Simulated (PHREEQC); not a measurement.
## Hard or scaling water: an equilibrium model

Make-up at 45 °C: 0.0066 mol/kgw (CH3)4NCl, 0.0047 mol/kgw Na2HPO4 and 0.00037 mol/kgw H4SiO4. Closed to the air; pH follows from the charge balance.

The numbers come from PHREEQC with the ion-association model, phreeqc.dat.

This is a speciation only: nothing precipitates in the calculation.

Question: Estimate the pH, ionic strength.

Answer: pH 8.72; ionic strength 0.0205 mol/kgw.

Question: In which forms is P present?

Answer: HPO4-2 97 %, H2PO4- 1.7 %, NaHPO4- 1.0 % of the P.

The solution is supersaturated, for example in Quartz (slow to form), so a real one may precipitate; this is no full list. Complexes and solids missing from the database can't appear. (CH3)4N+ isn't in the database: it is added as a free cation with an ion size of 4 Å. Away from 25 °C the constants follow the database's enthalpies or fits; those with neither stay at their 25 °C values.
